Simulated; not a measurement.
# A vacancy of O at several sites of a frame of glassy nearly rigid 91GeO2-6Al2O3-3Sc2O3 (mol %) from 2500 K (102 atoms), part 3 of 3

At which site of a frame of glassy nearly rigid 91GeO2-6Al2O3-3Sc2O3 (mol %) from 2500 K (102 atoms) does a vacancy of O cost least, and what about the site decides it?

Kohn-Sham DFT, PBE, PAW (set soft_2), plane waves.

The cell: 29 Ge, 4 Al, 2 Sc and 67 O. The network of bonds at the start is that of the classical potential that made the cell. The Brillouin zone is sampled at Γ only, in a cell whose shortest periodic width is 12 Å.

So far. Step 7 (Vacancy of O, site O42): The relaxation converged after 7 steps, 0.505 eV below its start, with a largest force component of 0.019 eV/Å.

## Step 8: Vacancy of O, site O63

The site has 2 bonded neighbours (Ge2) at 1.77 Å on average. 

input.yaml

```yaml
crystal:
  lattice:
    - [11.5695, 0.0, 0.0]
    - [0.0, 11.5695, 0.0]
    - [0.0, 0.0, 11.5695]
  atoms:
    [... atom lines 1 to 59 left out ...]
    - { symbol: O, position: [0.72435, 0.02978, 0.68432] }
    - { symbol: O, position: [0.3849, 0.48587, 0.48936] }
    - { symbol: O, position: [0.07849, 0.64196, 0.59838] }
    - { symbol: O, position: [0.53786, 0.82554, 0.46772] }
    - { symbol: O, position: [0.63989, 0.21651, 0.12405] }
    - { symbol: O, position: [0.29598, 0.56046, 0.71766] }
    - { symbol: O, position: [0.72967, 0.41634, 0.41472] }
    [... atom lines 67 to 101 left out ...]
magnetization:
  spin_polarized: true
kpoints:
  mp_grid: { grid: [1, 1, 1] }
hamiltonian:
  xc: pbe
scf:
  occupations: { method: fermi_dirac, width: 0.025 }
  lower_state_search: "off"
output:
  forces: true
  eigenvalues: true
relax:
  f_tol: 0.05
  max_steps: 90
```

Launch:

```console
$ dft run input.yaml --threads 4 --pin off --max-ram 15872MiB --backend cpu --events-out ev --progress --plain --runs-dir out
```

Numbers of over 12 decimals in the logs are rounded to 6 here.

The log of the run:

```text
[...]
Crystal: 101 atoms, lattice volume = 1548.616 Å³
Basis set: ecut = 420 eV, 30215 PW (Γ), exchange–correlation on 160×160×160 points (8 copies of the dense FFT grid, shifted against one another)
Bands: 520, of which v1, the nominal top of the filled ones, is band 418 counted from 1 (417 counted from 0)
Symmetry: 1 space group operations
[...]
k-points: 1
[...]
Starting moments: Σ|m| = 1.2 μB on 2 of 101 sites
[...]
SCF iter   1: F=—  HF=-168464.142611 eV  |F-HF|=—  |Δ(HF+E_count)|=         —  Δρ=4.69e-2 (↑4.43e-2 ↓4.69e-2)  dr2=9.72e1  dr2_m=1.48e0  M=0.000 μB ∫|m|=0.096 μB  β_m=0.30  ethr=3.10e-3  ⟨swp⟩=6.0  Hψ=4046  notcnv=0  defer=79
[...]
SCF iter  11: F=-168435.697464 eV  HF=-168435.697472 eV  |F-HF|=7.74e-6  |Δ(HF+E_count)|=   8.06e-5  Δρ=1.69e-5 (↑1.69e-5 ↓1.67e-5)  dr2=1.83e-5  dr2_m=1.14e-8  M=0.000 μB ∫|m|=0.000 μB  ethr=7.48e-9  ⟨swp⟩=11.0  Hψ=4882  notcnv=0
[...]
SCF 1 converged in 11 iterations: F = -168435.697464 eV  dr2 = 1.83e-5
[...]
relax step   1: F+E_penalty+E_count = -168435.69746424 eV  Δ(F+E_penalty+E_count) = +0.000e0 eV  max|allowed force component| = 1.715e0 eV/Å  Δτ_max = 0.0000 Å  (11 SCF iters, dr2 threshold 6.25e-5 eV, accepted)
[... from here on, the SCF cycles and remarks between the steps are left out ...]
relax step   2: F+E_penalty+E_count = -168436.18332899 eV  Δ(F+E_penalty+E_count) = -4.859e-1 eV  max|allowed force component| = 5.666e-1 eV/Å  Δτ_max = 0.1945 Å  (6 SCF iters, dr2 threshold 1.00e-4 eV, accepted)
relax step   3: F+E_penalty+E_count = -168436.27499338 eV  Δ(F+E_penalty+E_count) = -9.166e-2 eV  max|allowed force component| = 8.277e-1 eV/Å  Δτ_max = 0.1758 Å  (7 SCF iters, dr2 threshold 2.01e-5 eV, accepted)
relax step   4: F+E_penalty+E_count = -168436.20620761 eV  Δ(F+E_penalty+E_count) = +6.879e-2 eV  max|allowed force component| = 9.392e-1 eV/Å  Δτ_max = 0.1601 Å  (7 SCF iters, dr2 threshold 7.48e-5 eV, rejected (line search))
relax step   5: F+E_penalty+E_count = -168436.34812757 eV  Δ(F+E_penalty+E_count) = -7.313e-2 eV  max|allowed force component| = 8.500e-2 eV/Å  Δτ_max = 0.0778 Å  (10 SCF iters, accepted)
relax step   6: F+E_penalty+E_count = -168436.35494837 eV  Δ(F+E_penalty+E_count) = -6.821e-3 eV  max|allowed force component| = 7.549e-2 eV/Å  Δτ_max = 0.0297 Å  (9 SCF iters, accepted)
relax step   7: F+E_penalty+E_count = -168436.34954363 eV  Δ(F+E_penalty+E_count) = +5.405e-3 eV  max|allowed force component| = 2.841e-1 eV/Å  Δτ_max = 0.1500 Å  (10 SCF iters, rejected (line search))
relax step   8: F+E_penalty+E_count = -168436.36735859 eV  Δ(F+E_penalty+E_count) = -1.241e-2 eV  max|allowed force component| = 3.444e-2 eV/Å  Δτ_max = 0.0736 Å  (9 SCF iters, accepted)
relax step   9: F+E_penalty+E_count = -168436.37017190 eV  Δ(F+E_penalty+E_count) = -2.813e-3 eV  max|allowed force component| = 4.641e-2 eV/Å  Δτ_max = 0.0601 Å  (9 SCF iters, accepted)
SCF converged after 9 iterations
Magnetization: 0.0000 μB (418.0000 up, 418.0000 down)
Absolute magnetization: 0.0000 μB (∫|ρ↑−ρ↓|, with the PAW one-centre terms)
[...]
Per-site moments (μB) at R_I (Å): [(-4.623713486068815e-10, 0.716642), (1.4546401766815227e-8, 0.734819), (4.0830100563477226e-11, 0.735567), (-2.7786426746074386e-10, 0.722313), (-1.9034470366862348e-9, [...]
Free energy (F): -168436.370172 eV
[...]
Internal energy: -168436.370172 eV  (E = F + TS)
E sigma→0 (E₀):  -168436.370172 eV
Fermi energy:    4.484167 eV
[...]
Σ components = -168436.370172   (vs F -168436.370172, Δ=0.00e0)
--- Forces (eV/Å), atoms counted from 1 ---
  atom   1  Ge    -0.00126919    -0.00242244     0.00788865
  atom   2  Ge     0.01774558     0.00135732     0.01172270
  atom   3  Ge     0.01311054     0.02352945    -0.01200477
  atom   4  Ge    -0.00672232     0.00271819     0.01414396
[...]
atom 101  O      0.00181437     0.00040181    -0.00131752
  max |Σ_I F_I| component: 7.20e-5 eV/Å
--- Band table (eV) ---
[...]
--- Relaxed structure (9 steps of the walk, 7 accepted, 0 SCFs on fresh bases) ---
  F+E_penalty+E_count = -168436.37017190 eV   max|allowed force component| = 4.641e-2 eV/Å
  atoms:
    - { symbol: Ge, position: [0.073505, 0.646491, 0.923432] }
    - { symbol: Ge, position: [0.871238, 0.512719, 0.087463] }
    - { symbol: Ge, position: [0.732418, 0.373768, 0.590094] }
    - { symbol: Ge, position: [0.522174, 0.231348, 0.033620] }
[...]
- { symbol: O, position: [0.573317, 0.918773, 0.832013] }
```

Elapsed: 3.3 min, on 4 threads of Intel Xeon 6975P-C (Granite Rapids), shared host; peak memory 4.1 GiB.

The relaxation converged after 9 steps, 0.673 eV below its start, with a largest force component of 0.046 eV/Å.

## Step 9: Vacancy of O, site O97

The site has 2 bonded neighbours (Ge2) at 1.80 Å on average. 

Input and log are left out; they have the form of those shown for this kind of step.

Run time: 6.9 min. Hardware: 4 threads of Intel Xeon 6975P-C (Granite Rapids), shared host; peak memory 4.1 GiB; 27 min of CPU time.

The relaxation converged after 19 steps, 0.396 eV below its start, with a largest force component of 0.040 eV/Å.

## Step 10: The sites compared

All these cells hold the same atoms, so their energies can be compared with no chemical potential.

```
site  neighbours  mean distance (Å)  atoms within 6 Å  energy over the best site (eV)  before relaxation (eV)  gain on relaxing (eV)
 O71         Ge2               1.83                57                            0.00                    0.00                   1.66
 O63         Ge2               1.77                63                            1.48                    0.49                   0.67
 O42         Ge2               1.78                58                            1.74                    0.58                   0.50
 O97         Ge2               1.80                61                            1.82                    0.55                   0.40
 O43       ScGe2               2.05                66                            2.35                    1.28                   0.60
```

Neighbours are those of the relaxed host within 2.27 Å (O-Ge), 2.38 Å (O-Al), 2.76 Å (O-Sc); other pairs aren't counted.

## Step 11: Outcome

The cheapest site is O71 (2 neighbours, Ge2); the dearest, O43 (3 neighbours, ScGe2), costs 2.3 eV more. By coordination the energies over the best site are 0.00 to 1.82 eV with 2 neighbours and 2.35 eV with 3 neighbours. Relaxation gains 0.40 to 1.7 eV and leaves the best site the same.

**Limits.** Defects are neutral and interact with their images. The reference ran with gaussian smearing of 0.025 eV, but 5 of the 5 defect cells with fermi-dirac smearing of 0.025 eV, spin polarised. In a disordered cell the relaxation can also rearrange atoms far from the site. In the spin-polarised runs the search for a state of lower energy was switched off. Only 5 of the 67 O sites were tried; unless symmetry makes the others alike to these, a cheaper one may exist. The pressure of -1.7 GPa means that a free cell would contract at this level.

The DFT runs together took 23 min of wall time.

[Logs are printed without paths, hosts, clocks, repeated set-up lines and the standing remarks that a program may print on its own settings, such as how far it seeks lower states.]

[Hosts, paths, dates, database ids (printed as entryN), source tags and the programs' standing remarks are cut or masked in the printed files.]
